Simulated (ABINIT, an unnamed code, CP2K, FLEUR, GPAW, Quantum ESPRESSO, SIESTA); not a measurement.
## One structure in several programs: NaH (Fm-3m, 2 atoms in the cell)

Self-consistent single point, at a second geometry (lattice scaled by 0.98). First geometry:

```yaml
crystal:
  lattice:
    - [0.00000, 2.44000, 2.44000]
    - [2.44000, 0.00000, 2.44000]
    - [2.44000, 2.44000, 0.00000]
  atoms:
    - { symbol: Na, position: [0.00000, 0.00000, 0.00000] }
    - { symbol: H, position: [0.50000, 0.50000, 0.50000] }
```

Shared settings, as the unnamed code writes them: kpoints.mp_grid.grid = 6 6 6; scf.occupations.method = fermi_dirac; scf.occupations.width = 0.05 eV. Potentials and cutoffs stand in the table.

| code | model | ΔF from the first geometry (meV/atom) | pressure (GPa) | gap on the mesh (eV) | cutoff |
|---|---|---|---|---|---|
| CP2K | PBE, GPW, DZVP-MOLOPT-SR-GTH basis, GTH-PBE potentials (GTH_POTENTIALS) | -3.3 | 0.19 | 3.520 | grid 950 Ry |
| unnamed code | PBE, default PAW files | 0.1 | 0.69 | 3.862 | default |
| GPAW | PBE, GPAW PAW datasets PBE (gpaw-data 1.0.1) | 0.1 | 0.76 | 3.870 | 850 eV |
| SIESTA | GGA PBE, numerical atomic orbitals TZP, PseudoDojo PBE standard norm-conserving potentials (rewritten from UPF to PSML) | -1.0 | 0.41 | 3.917 | grid 300 Ry |
| Quantum ESPRESSO | PBE, GBRV 1.5 ultrasoft (PBE) pseudopotentials | 0.7 | 0.87 | 3.862 | 40 Ry |
| FLEUR | PBE, all-electron FLAPW (FLEUR), scalar-relativistic valence | 0.3 | – | 3.863 | Kmax 4.6 1/bohr |
| ABINIT | PBE, norm-conserving pseudopotentials (PseudoDojo nc-sr-05 PBE standard) | 0.3 | 0.80 | 3.866 | 88 Ry |

A dash marks a value that a program does not give, or that is left out as unsure.

Gaps are read on the mesh.

The spread over the programs that give each value: ΔF from the first geometry within 4.0 meV/atom; pressure within 0.68 GPa; gap on the mesh within 0.397 eV.

CP2K and SIESTA use small atom-centred bases, whose incompleteness enters pressures, forces and empty levels differently from a plane-wave cutoff. FLEUR treats all electrons, but the usual bases taken here (sphere radii, linearisation, local orbitals, empty states) were not tested for convergence, so the values are no reference for the others. The unnamed code's pressure is given at a fixed set of plane waves, as the other plane-wave codes print theirs; with its correction for the finite basis it is 0.76 GPa. In the gap, CP2K (by 0.344) lies more than 0.12 eV from the median of the plane-wave programs.

The starting cell has typed, rounded lattice constants, without a prior relaxation at this level. For this run, on top of that: lattice scaled by 0.98.

Keys are those of the unnamed code.
